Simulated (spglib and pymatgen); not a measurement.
```cif
data_Nd8Rh4Si12
_chemical_formula_sum 'Nd8 Si12 Rh4'
_space_group_name_H-M_alt 'P63/mmc'
_space_group_IT_number 194
_space_group_name_Hall '-P 6c 2c'
_cell_length_a 8.18736
_cell_length_b 8.18736
_cell_length_c 8.42889
_cell_angle_alpha 90.000
_cell_angle_beta 90.000
_cell_angle_gamma 120.000
loop_
_atom_site_label
_atom_site_type_symbol
_atom_site_symmetry_multiplicity
_atom_site_Wyckoff_symbol
_atom_site_fract_x
_atom_site_fract_y
_atom_site_fract_z
_atom_site_occupancy
Nd1 Nd 6 h 0.50124 0.00248 0.25000 1
Nd2 Nd 2 b 0.00000 0.00000 0.25000 1
Si1 Si 12 k 0.16718 0.33436 0.00002 1
Rh1 Rh 4 f 0.33333 0.66667 0.00404 1
```

Describe the stacking of atomic layers parallel to (100) and the surface mesh of an ideal cut.

Surface mesh 8.187 Å × 8.429 Å, angle 90.0°, area 69.01 Å². The stacking repeats (up to a lateral shift) every 7.090 Å. Layers (atoms within 0.1 Å grouped), per mesh:

```csv
layer,height (Å),atoms,gap to next (Å)
1,0.00,Rh2 Si2,1.18
2,1.18,Nd4,1.18
3,2.36,Si2 Rh2,1.18
4,3.54,Si4,1.19
5,4.73,Nd4,1.19
6,5.91,Si4,1.18
```

Coordinates from mp-864665 of the Materials Project (computed, not measured). Analysis: spglib and pymatgen, 0.01 Å.
